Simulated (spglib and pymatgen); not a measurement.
```
NdGe2Pd
1.0
    2.15388    -8.64935     0.00000
    2.15388     8.64935     0.00000
    0.00000     0.00000     4.38967
Nd Ge Pd
2 4 2
Direct
  0.89294   0.10706   0.25000
  0.10706   0.89294   0.75000
  0.53563   0.46437   0.25000
  0.46437   0.53563   0.75000
  0.25169   0.74831   0.25000
  0.74831   0.25169   0.75000
  0.67661   0.32339   0.25000
  0.32339   0.67661   0.75000
```

Compute the reciprocal basis b1, b2, b3 (a_i·b_j = 2π δ_ij).

rows in 1/Å:
```
 1.4586  -0.3632   0.0000
 1.4586   0.3632   0.0000
 0.0000   0.0000   1.4314
```

Zone volume 1.517 Å⁻³.

Reduce the Γ-centred 12×12×10 Monkhorst–Pack mesh by symmetry and time reversal: how many points are left?

258 of 1440.

Structure: Materials Project mp-1079203, relaxed with DFT. (spglib and pymatgen; tolerance 0.01 Å.)
